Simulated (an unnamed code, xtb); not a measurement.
One start relaxed at several levels (xtb for GFN2-xTB, else the unnamed code in def2-TZVP with def2 ECPs; the unnamed code runs restricted): Bi(CH3)3, start shape: pyramidal, angles summing to 284°.

```xyz
13

Bi     0.3720     0.7885     0.8299
C     -0.0842     1.3940    -1.2224
H      0.0804     2.4660    -1.3305
H      0.5646     0.8557    -1.9133
H     -1.1253     1.1623    -1.4472
C     -1.4631    -0.3766     1.0778
H     -2.0091    -0.4007     0.1347
H     -1.2106    -1.3939     1.3770
H     -2.0854     0.0834     1.8455
C      1.5884    -0.9303     0.2362
H      1.5500    -1.0465    -0.8470
H      2.6208    -0.7704     0.5475
H      1.2015    -1.8316     0.7116
```
Charge 0, spin multiplicity 1.

The start has about Cs symmetry, which a relaxation tends to keep; saddle points are then followed down their imaginary modes, and whether a run stops on one can hang on numerical noise. Bonds are judged by distance (1.2 times the sum of covalent radii, 1.32 for bridging hydrogen, 1.5 where pieces are held stiffly; atoms across a flat four-ring of two O, N, S or halogen bridges, and doubly bridged s-block atoms, are not joined).

```
level                       first stationary point  lowering from it (kcal/mol)                                final structure  point group  Bi–C bonds (Å)   C–H bonds (Å)  lowest mode (cm⁻¹)  rough cost (core-s, shared machine)
-------------------  -----------------------------  ---------------------------  ---------------------------------------------  -----------  --------------  --------------  ------------------  -----------------------------------
GFN2-xTB                                   minimum                          0.0  same bonds, pyramidal, angles summing to 276°          C3v           2.268  1.080 to 1.082                  44                                    -
B3LYP (VWN5)-D3(BJ)  first-order saddle, 100i cm⁻¹                          0.6                                            ___          C3v             ___             ___                  86                                 2000
```

**Question.** Estimate the withheld B3LYP (VWN5)-D3(BJ) entries.

**Answer.** 
- B3LYP (VWN5)-D3(BJ), final structure: same bonds, pyramidal, angles summing to 279°
- B3LYP (VWN5)-D3(BJ), Bi–C bonds (Å): 2.280
- B3LYP (VWN5)-D3(BJ), C–H bonds (Å): 1.089

Spin–orbit coupling is left out, which matters for heavy atoms.
